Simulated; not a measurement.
# Stack of 1T-TiSeTe under TiSi2As4, unshifted in a perpendicular field, part 2 of 3

Aim: how the stack of 1T-TiSeTe under TiSi2As4, unshifted screens a field along its normal, and what the field does to its bands. A positive field points along +c.

Plane-wave DFT, PBE-D3(BJ), built-in PAW.

So far. Step 2 (Relaxing the slab): The lattice constant a goes from 3.638 to 3.630 Å.

### 3. Atoms held, field 0, start network

A sawtooth potential applies the field, turning back in the middle of the vacuum. With the dipole correction the typed value is the field outside the slab. The induced dipole is small, so the SCF threshold is tight.

The cell differs from the one that the last finished run ended in (c 62.379 → 34.187 Å).

input.yaml

```yaml
crystal:
  lattice:
    - [3.6300490703, 0.0, 0.0]
    - [-1.8150245352, 3.1437147119, 0.0]
    - [0.0, 0.0, 34.1872243551]
  atoms:
    - { symbol: Te, position: [0.6666666667, 0.3333333333, 0.2632562359] }
    - { symbol: Ti, position: [0.0, 0.0, 0.3172659244] }
    - { symbol: Se, position: [0.3333333333, 0.6666666667, 0.3587770103] }
    - { symbol: As, position: [0.0, 0.0, 0.4480354198] }
    - { symbol: Si, position: [0.3333333333, 0.6666666667, 0.4804023221] }
    - { symbol: As, position: [0.3333333333, 0.6666666667, 0.5487690264] }
    - { symbol: Ti, position: [0.0, 0.0, 0.5923204189] }
    - { symbol: As, position: [0.3333333333, 0.6666666667, 0.6359734541] }
    - { symbol: Si, position: [0.3333333333, 0.6666666667, 0.7043562542] }
    - { symbol: As, position: [0.0, 0.0, 0.7367437641] }
kpoints:
  mp_grid: { grid: [18, 18, 1] }
  band_path:
    path: [[0, 0, 0], [0.5, 0, 0], [0.33333333, 0.33333333, 0], [0, 0, 0]]
    npoints: 16
hamiltonian:
  xc: pbe
  dispersion: d3bj
scf:
  occupations: { method: fermi_dirac, width: 0.02585 }
  convergence: { dr2_threshold: 1.0e-10 }
efield:
  axis: 3
  dipole_correction: true
  ramp_position: 0.97
  ramp_width: 0.06
  amplitude: 0
output:
  dos: { projected: true, e_range: [-6, 5] }
  bader: true
  write_potential: true
  write_density: true
  volumetric_format: npy
  elf: true
```

Launch:

```sh
$ dft run input.yaml --threads 4 --pin off --max-ram 6144MiB --backend cpu --events-out ev --progress --plain --runs-dir out
```

Numbers of over 12 decimals in the logs are rounded to 6 here.

The log of the run:

```text
[...]
Crystal: 10 atoms, lattice volume = 390.139 Å³
Basis set: ecut = 420 eV, 7495 PW (Γ)
Bands: 75, of which v1, the nominal top of the filled ones, is band 62 counted from 1 (61 counted from 0)
Symmetry: 6 space group operations
[...]
k-points: 37 of 324 (time reversal used)
[...]
SCF iter   1: F=—  HF=-38152.535585 eV  |F-HF|=—  |Δ(HF+E_count)|=         —  Δρ=5.62e-3  dr2=8.29e-1  ethr=1.77e-3  p=-0.017 e·Å  D=-7.99e-3 V/Å  ΔV_dip=0.27 eV  dr2_dipole=1.02e-1  V_vac-E_F(+/−)=4.88/4.61 eV  ⟨swp⟩=7.6  Hψ=11293  notcnv=0  defer=19
efield: sawtooth ramp at fractional position 0.9700 (set: `efield.ramp_position`, or a place that a band, a saddle search or an elastic batch's reference lends), width 0.0600; the density the first Hamiltonian is built on has a dipole p = -0.017 e·Å; the dipole correction subtracts the counter field D = -7.99e-3 V/Å, which shifts the + side's vacuum level by +0.27 eV against the − side's; the planar-averaged density in the ramp window peaks in size at 1.5e-5 e/Å³
[...]
SCF iter   2: F=—  HF=-38152.542605 eV  |F-HF|=—  |Δ(HF+E_count)|=   7.02e-3  Δρ=3.55e-3  dr2=4.46e-1  ethr=6.69e-4  p=0.014 e·Å  D=6.44e-3 V/Å  ΔV_dip=-0.22 eV  dr2_dipole=4.61e-3  V_vac-E_F(+/−)=5.05/5.27 eV  ⟨swp⟩=2.6  Hψ=3840  notcnv=0  defer=165
[...]
SCF iter  12: F=-38152.508345 eV  HF=-38152.508345 eV  |F-HF|=1.09e-10  |Δ(HF+E_count)|=  9.53e-10  Δρ=1.14e-7  dr2=7.09e-11  ethr=1.00e-12  p=-0.013 e·Å  D=-6.24e-3 V/Å  ΔV_dip=0.21 eV  dr2_dipole=1.35e-12  V_vac-E_F(+/−)=5.01/4.80 eV  ⟨swp⟩=12.2  Hψ=10596  notcnv=0
SCF 1 converged in 12 iterations: F = -38152.508345 eV  dr2 = 7.09e-11
[...]
NSCF: frozen V_eff on 49 k-points
efield: sawtooth ramp at fractional position 0.9700 (kept from the solve that this one continues, or follows in the run), width 0.0600; the density the first Hamiltonian is built on has a dipole p = -0.013 e·Å; the dipole correction subtracts the counter field D = -6.24e-3 V/Å, which shifts the + side's vacuum level by +0.21 eV against the − side's; the planar-averaged density in the ramp window peaks in size at 7.0e-6 e/Å³
[...]
SCF converged after 12 iterations
Free energy (F): -38152.508345 eV
[...]
Internal energy: -38152.501595 eV  (E = F + TS)
E sigma→0 (E₀):  -38152.504970 eV
Entropy (-TS):   -0.006750 eV (-0.675 meV/atom)
Fermi energy:    3.088265 eV
Dipole field:    D = -0.006242 V/Å  (p = -0.013458 e·Å, saw-weighted, corrected)
Work function:   Φ+ = 5.0134 eV   Φ− = 4.8000 eV
Levels:          The Fermi level and band energies are counted from a zero that moves with the ramp; work functions are not
[...]
--- Band table (eV; the first three rows and the last of 37) ---
  k-point 0: bands = [... 58 lower, 3.1578, 3.1578, 3.4483, 3.4483, 3.6885, 4.0342, 4.0342, 4.1341, ... 9 higher]
  k-point 1: bands = [... 58 lower, 3.0821, 3.1080, 3.2264, 3.3140, 3.6791, 3.8570, 4.1465, 4.3402, ... 9 higher]
  k-point 2: bands = [... 58 lower, 2.6087, 2.8708, 2.9721, 3.0643, 3.6197, 3.7949, 4.3264, 4.4481, ... 9 higher]
  k-point 36: bands = [... 58 lower, 0.7863, 0.9582, 1.6701, 2.3272, 3.9682, 4.0969, 4.2285, 4.2360, ... 9 higher]
--- Bader charges: 10 sites ---
  site symbol  charge [e]  shift [e]
     0     Te     -0.6212     0.0014
     1     Ti      1.4709     0.0014
     2     Se     -0.8643     0.0000
     3     As     -0.7016     0.0051
     4     Si      1.0190     0.0085
     5     As     -1.0038     0.0025
     6     Ti      1.4011     0.0017
     7     As     -1.0056     0.0026
     8     Si      1.0253     0.0086
     9     As     -0.7198     0.0051
  estimated error of the sums over rays = 7.3e-4 e
```

It took 99 s on 4 threads of Arm Neoverse V1, shared host; peak memory 1.8 GiB.

This step gave:

| Item | Value |
| --- | --- |
| energy at zero smearing | -38152.5050 eV |
| work function, upper face | 5.013 eV |
| work function, lower face | 4.800 eV |
| dipole along the normal | -0.01346 e·Å |
| step between the vacuum levels | 0.2134 eV |

Running mean over a fixed 2.7 Å (it still follows the layers) of the planar mean; the ramp of the sawtooth is left out. Electron's electrostatic potential energy less the Fermi level against z:

| z (Å) | electron's electrostatic potential energy less the Fermi level (eV) |
| --- | --- |
| 4 | 4.80 |
| 5 | 4.79 |
| 6 | 4.72 |
| 7 | 3.52 |
| 8 | 1.39 |
| 9 | -1.62 |
| 10 | -4.27 |
| 11 | -5.70 |
| 12 | -4.24 |
| 13 | -0.222 |
| 14 | 0.804 |
| 15 | -2.29 |
| 16 | -5.03 |
| 17 | -3.88 |
| 18 | -1.31 |
| 19 | -3.10 |
| 20 | -5.05 |
| 21 | -4.48 |
| 22 | -1.47 |
| 23 | -2.54 |
| 24 | -4.34 |
| 25 | -4.42 |
| 26 | 0.445 |
| 27 | 3.63 |
| 28 | 4.92 |
| 29 | 5.01 |
| 30 | 5.01 |

The density of states has structure finer than the step of the table below, so its rows give means over 0.2 eV, whole bins alone (the curve runs from -6 to 1.99 eV). Peaks (eV: height): -2.44: 13.5, -1.89: 14.8, -1.42: 17.2, -0.93: 18.4, -0.82: 14.3, 1.22: 19.5, 1.44: 18.2.

Table of density of states by energy, zero at the Fermi level; means over each step:

| energy (eV) | density of states (states/eV a cell) |
| --- | --- |
| -5.8 | 0.458 |
| -5.6 | 0.498 |
| -5.4 | 1.15 |
| -5.2 | 2.01 |
| -5.0 | 1.09 |
| -4.8 | 2.57 |
| -4.6 | 7.44 |
| -4.4 | 4.68 |
| -4.2 | 8.13 |
| -4.0 | 7.15 |
| -3.8 | 6.13 |
| -3.6 | 4.20 |
| -3.4 | 5.43 |
| -3.2 | 5.18 |
| -3.0 | 8.23 |
| -2.8 | 7.53 |
| -2.6 | 7.95 |
| -2.4 | 10.3 |
| -2.2 | 7.59 |
| -2.0 | 9.98 |
| -1.8 | 9.28 |
| -1.6 | 5.88 |
| -1.4 | 8.68 |
| -1.2 | 6.23 |
| -1.0 | 10.3 |
| -0.8 | 9.92 |
| -0.6 | 3.88 |
| -0.4 | 2.56 |
| -0.2 | 1.57 |
| 0.0 | 2.60 |
| 0.2 | 4.04 |
| 0.4 | 6.68 |
| 0.6 | 5.75 |
| 0.8 | 2.08 |
| 1.0 | 1.10 |
| 1.2 | 9.43 |
| 1.4 | 9.17 |
| 1.6 | 5.27 |
| 1.8 | 4.89 |

Projected DOS per atom over height of the atomic layer and energy from the Fermi level. Layers: Te Ti Se As Si As Ti As Si As from below.

Ten even steps from '_' (0.00 states/eV) to '@' (4.42 states/eV), each cell a mean:
```
______....__**__....
..@@________..______
..@@________________
__::________::______
__++________++______
__::________..______
____________....____
....__..__------__..
::..__..__::--::__..
--......__......__::
--....::..........::
::::::............::
..::==..............
::..--......__......
............__......
..__..____..__..____
::..--......__......
::..--......__....__
____......__________
____________________
____________________
____________________
```
Columns: height of the atomic layer (Å) from 9 to 25.2 (not evenly spaced); rows upwards: energy from the Fermi level (eV) from -5.96 to 1.96.

The electronic bands at the labelled points (eV, zero at the Fermi level):

| point | band 59 | band 60 | band 61 | band 62 | band 63 | band 64 | band 65 | band 66 |
| --- | --- | --- | --- | --- | --- | --- | --- | --- |
| Γ | 0.07 | 0.07 | 0.36 | 0.36 | 0.60 | 0.95 | 0.95 | 1.05 |
| halfway | -0.91 | -0.68 | -0.62 | -0.56 | 0.22 | 0.38 | 1.29 | 1.38 |
| M | -1.49 | -1.13 | -0.80 | -0.26 | -0.16 | -0.02 | 1.20 | 1.48 |
| halfway | -1.90 | -1.82 | -1.31 | -0.92 | 0.45 | 0.57 | 1.25 | 1.36 |
| K | -2.30 | -2.13 | -1.42 | -0.76 | 0.88 | 1.01 | 1.14 | 1.15 |
| halfway | -1.19 | -0.99 | -0.92 | -0.81 | 0.39 | 0.51 | 1.08 | 1.55 |
| Γ | 0.07 | 0.07 | 0.36 | 0.36 | 0.60 | 0.95 | 0.95 | 1.05 |

Electrostatic potential energy in the ca plane at fractional y = 0.667, with atoms of Se and Si and As within 0.2 Å of it. With pseudopotentials it is smooth inside the atoms' cores, unlike the true potential.

Ten even steps from '0' (-21 eV) to '9' (8 eV), each cell a mean:
```
99999999999998645776667889999997667889999998
99999999999997544676557899999987667889999998
99999999999998656777677888999998777788999888
99999999999999888888877434689999876445787544
99999999999999999999873232279999861001563464
99999999999999999999971465259999840000353899
99999999999999999999872354169999850000463797
99999999999999988998885222489999874113675333
99999999999998777887777767899998877667888767
```
Columns run along c (16.0 Å, from fractional 0.10 to 0.57 of the cell; values clipped at the 3rd and 97th percentile), rows up along a (3.6 Å). Atoms in or near the plane, at fractional coordinates: Se at (0.36, 0.33), Si at (0.48, 0.33), As at (0.55, 0.33).

Valence density in the ca plane at fractional y = 0.667, with atoms of Se and Si and As within 0.2 Å of it. It is the smooth field of the valence electrons, not physical close to the nuclei.

Ten steps, logarithmic in the rise over the least value, from '0' (0 e/Å³) to '9' (29 e/Å³), each cell a mean:
```
00000001122111111100000001111100000001111111
00000001122111110000000001111100000000011100
00000001111111111111000001111110000111111111
00000000011100011222100000111111111222111112
00000000000000012565310000011111112565211124
00000000000000013798420000011001224898311137
00000000000000013687410000011111223787311136
00000000000000012343210000111111112343211123
00000000111110011111100000111111001111111111
```
Columns run along c (16.0 Å, from fractional 0.17 to 0.64 of the cell), rows up along a (3.6 Å). Atoms in or near the plane, at fractional coordinates: Se at (0.36, 0.33), Si at (0.48, 0.33), As at (0.55, 0.33), As at (0.64, 0.33).

ELF in the ca plane at fractional y = 0.667, with atoms of Se and Si and As within 0.2 Å of it. It is the smooth field of the valence electrons, not physical close to the nuclei.

Ten even steps from '0' (0.03) to '9' (0.88), each cell a mean:
```
77666751001343100266666642001344200024432002
77666751000121000367655531000222100012221001
67666741013565410156667753223566410146653213
34555531147888861023578876556778741378776556
01122211378768984001366546886546752476456887
00000001477425996000243346996223642463226897
00001101478536995001354336986324642464236897
12333321368888972012478766776667742477666776
56666641126888730035678875345678621268765434
```
Columns run along c (16.0 Å, from fractional 0.23 to 0.70 of the cell), rows up along a (3.6 Å). Atoms in or near the plane, at fractional coordinates: Se at (0.36, 0.33), Si at (0.48, 0.33), As at (0.55, 0.33), As at (0.64, 0.33).

The work function of the upper face is 5.01 eV.

### 4. Atoms held, field 0.1 V/Å

input.yaml, as its differences from that of step 3:

```diff
@@ -32,6 +32,4 @@
   ramp_width: 0.06
-  amplitude: 0
+  amplitude: 0.1
 output:
-  dos: { projected: true, e_range: [-6, 5] }
-  bader: true
   write_potential: true
@@ -39,2 +37 @@
   volumetric_format: npy
-  elf: true
```

The log of the run:

```text
[...]
Crystal: 10 atoms, lattice volume = 390.139 Å³
Basis set: ecut = 420 eV, 7495 PW (Γ)
Bands: 75, of which v1, the nominal top of the filled ones, is band 62 counted from 1 (61 counted from 0)
Symmetry: 6 space group operations
[...]
k-points: 37 of 324 (time reversal used)
[...]
k-point 0: bands = [... 58 lower, 3.1530, 3.1530, 3.4365, 3.4365, 3.6844, 4.0193, 4.0193, 4.1252, ... 9 higher]
  k-point 1: bands = [... 58 lower, 3.0771, 3.1032, 3.2136, 3.3016, 3.6713, 3.8494, 4.1321, 4.3279, ... 9 higher]
  k-point 2: bands = [... 58 lower, 2.5944, 2.8661, 2.9671, 3.0513, 3.6088, 3.7906, 4.3125, 4.4349, ... 9 higher]
  k-point 36: bands = [... 58 lower, 0.7781, 0.9358, 1.6755, 2.3294, 3.9628, 4.0853, 4.2150, 4.2220, ... 9 higher]
[key lines of the parts left out:]
SCF converged after 15 iterations
Free energy (F): -38152.512831 eV
Fermi energy:    3.079574 eV
Dipole field:    D = 0.047857 V/Å  (p = 0.103182 e·Å, saw-weighted, corrected)
```

Wall time 81 s (4 threads); peak memory 1.7 GiB; 5.3 min of CPU time.

The dipole is 0.103 e·Å, 0.117 e·Å from its value without field.

### 5. Atoms held, field -0.1 V/Å

input.yaml, as its differences from that of step 4:

```diff
@@ -32,3 +32,3 @@
   ramp_width: 0.06
-  amplitude: 0.1
+  amplitude: -0.1
 output:
```

The log of the run:

```text
[...]
Crystal: 10 atoms, lattice volume = 390.139 Å³
Basis set: ecut = 420 eV, 7495 PW (Γ)
Bands: 75, of which v1, the nominal top of the filled ones, is band 62 counted from 1 (61 counted from 0)
Symmetry: 6 space group operations
[...]
k-points: 37 of 324 (time reversal used)
[...]
k-point 0: bands = [... 58 lower, 3.1620, 3.1620, 3.4593, 3.4593, 3.6918, 4.0485, 4.0485, 4.1423, ... 9 higher]
  k-point 1: bands = [... 58 lower, 3.0865, 3.1123, 3.2384, 3.3256, 3.6860, 3.8642, 4.1601, 4.3517, ... 9 higher]
  k-point 2: bands = [... 58 lower, 2.6222, 2.8748, 2.9765, 3.0766, 3.6297, 3.7986, 4.3396, 4.4605, ... 9 higher]
  k-point 36: bands = [... 58 lower, 0.7941, 0.9799, 1.6638, 2.3247, 3.9729, 4.1077, 4.2413, 4.2493, ... 9 higher]
[key lines of the parts left out:]
SCF converged after 15 iterations
Free energy (F): -38152.515523 eV
Fermi energy:    3.096264 eV
Dipole field:    D = -0.060339 V/Å  (p = -0.130093 e·Å, saw-weighted, corrected)
```

It took 82 s on 4 threads; peak memory 1.7 GiB; 5.4 min of CPU time.

The dipole is -0.130 e·Å, -0.117 e·Å from its value without field.

### 6. Single point, field 0.2 V/Å

input.yaml, as its differences from that of step 5:

```diff
@@ -32,3 +32,3 @@
   ramp_width: 0.06
-  amplitude: -0.1
+  amplitude: 0.2
 output:
```

The log of the run:

```text
[...]
Crystal: 10 atoms, lattice volume = 390.139 Å³
Basis set: ecut = 420 eV, 7495 PW (Γ)
Bands: 75, of which v1, the nominal top of the filled ones, is band 62 counted from 1 (61 counted from 0)
Symmetry: 6 space group operations
[...]
k-points: 37 of 324 (time reversal used)
[...]
k-point 0: bands = [... 58 lower, 3.1477, 3.1477, 3.4241, 3.4241, 3.6796, 4.0036, 4.0036, 4.1157, ... 9 higher]
  k-point 1: bands = [... 58 lower, 3.0714, 3.0978, 3.2002, 3.2885, 3.6625, 3.8412, 4.1170, 4.3150, ... 9 higher]
  k-point 2: bands = [... 58 lower, 2.5795, 2.8607, 2.9615, 3.0377, 3.5972, 3.7857, 4.2979, 4.4210, ... 9 higher]
  k-point 36: bands = [... 58 lower, 0.7693, 0.9127, 1.6801, 2.3313, 3.9568, 4.0731, 4.2008, 4.2073, ... 9 higher]
[key lines of the parts left out:]
SCF converged after 14 iterations
Free energy (F): -38152.528981 eV
Fermi energy:    3.070208 eV
Dipole field:    D = 0.101962 V/Å  (p = 0.219835 e·Å, saw-weighted, corrected)
```

It took 81 s on 4 threads; peak memory 1.7 GiB.

The dipole is 0.220 e·Å, 0.233 e·Å from its value without field.

### 7. Single point, field -0.2 V/Å

input.yaml, as its differences from that of step 6:

```diff
@@ -32,3 +32,3 @@
   ramp_width: 0.06
-  amplitude: 0.2
+  amplitude: -0.2
 output:
```

The log of the run:

```text
[...]
Crystal: 10 atoms, lattice volume = 390.139 Å³
Basis set: ecut = 420 eV, 7495 PW (Γ)
Bands: 75, of which v1, the nominal top of the filled ones, is band 62 counted from 1 (61 counted from 0)
Symmetry: 6 space group operations
[...]
k-points: 37 of 324 (time reversal used)
[...]
k-point 0: bands = [... 58 lower, 3.1656, 3.1656, 3.4696, 3.4696, 3.6943, 4.0620, 4.0620, 4.1499, ... 9 higher]
  k-point 1: bands = [... 58 lower, 3.0903, 3.1159, 3.2498, 3.3366, 3.6920, 3.8709, 4.1731, 4.3625, ... 9 higher]
  k-point 2: bands = [... 58 lower, 2.6350, 2.8783, 2.9803, 3.0882, 3.6390, 3.8017, 4.3520, 4.4723, ... 9 higher]
  k-point 36: bands = [... 58 lower, 0.8013, 1.0009, 1.6567, 2.3219, 3.9769, 4.1179, 4.2534, 4.2618, ... 9 higher]
[key lines of the parts left out:]
SCF converged after 15 iterations
Free energy (F): -38152.534365 eV
Fermi energy:    3.103576 eV
Dipole field:    D = -0.114442 V/Å  (p = -0.246742 e·Å, saw-weighted, corrected)
```

Elapsed: 84 s, on 4 threads; peak memory 1.7 GiB; 5.5 min of CPU time.

The dipole is -0.247 e·Å, -0.233 e·Å from its value without field.

### 8. Atoms held, field 0.35 V/Å

input.yaml, as its differences from that of step 7:

```diff
@@ -30,6 +30,8 @@
   dipole_correction: true
-  ramp_position: 0.97
-  ramp_width: 0.06
-  amplitude: -0.2
+  ramp_position: 0.9504
+  ramp_width: 0.0936
+  amplitude: 0.35
 output:
+  dos: { projected: true, e_range: [-6, 5] }
+  bader: true
   write_potential: true
@@ -37 +39,2 @@
   volumetric_format: npy
+  elf: true
```

The log of the run:

```text
[...]
Crystal: 10 atoms, lattice volume = 390.139 Å³
Basis set: ecut = 420 eV, 7495 PW (Γ)
Bands: 75, of which v1, the nominal top of the filled ones, is band 62 counted from 1 (61 counted from 0)
Symmetry: 6 space group operations
[...]
k-points: 37 of 324 (time reversal used)
[...]
--- Bader charges: 10 sites ---
  site symbol  charge [e]  shift [e]
     0     Te     -0.6415     0.0014
     1     Ti      1.4701     0.0014
     2     Se     -0.8642     0.0000
     3     As     -0.7034     0.0051
     4     Si      1.0189     0.0085
     5     As     -1.0018     0.0025
     6     Ti      1.4018     0.0017
     7     As     -1.0105     0.0030
     8     Si      1.0212     0.0089
     9     As     -0.6906     0.0050
  estimated error of the sums over rays = 8.0e-4 e
[key lines of the parts left out:]
SCF converged after 14 iterations
Free energy (F): -38152.575084 eV
Fermi energy:    3.070818 eV
Dipole field:    D = 0.183153 V/Å  (p = 0.394887 e·Å, saw-weighted, corrected)
```

The job ended after 1.9 min (4 threads; peak memory 1.7 GiB).

The dipole is 0.395 e·Å, 0.408 e·Å from its value without field.

(Part 2 of 3 ends here.)

[Logs are printed without paths, hosts, clocks, repeated set-up lines and the standing remarks that a program may print on its own settings, such as how far it seeks lower states.]

[Hosts, paths, dates, database ids (printed as entryN), source tags and the programs' standing remarks are cut or masked in the printed files.]

[Maps of the electrostatic potential energy from the program leave out the sawtooth potential of an applied field or a dipole correction, so their vacuum need not be flat; planar profiles and work functions include it.]

[The density of states shown here was stored with 400 of the rows of the run's finer table, so its peaks can read low, often by over a quarter, or be missed, and its means over a window can be off by a tenth or more.]
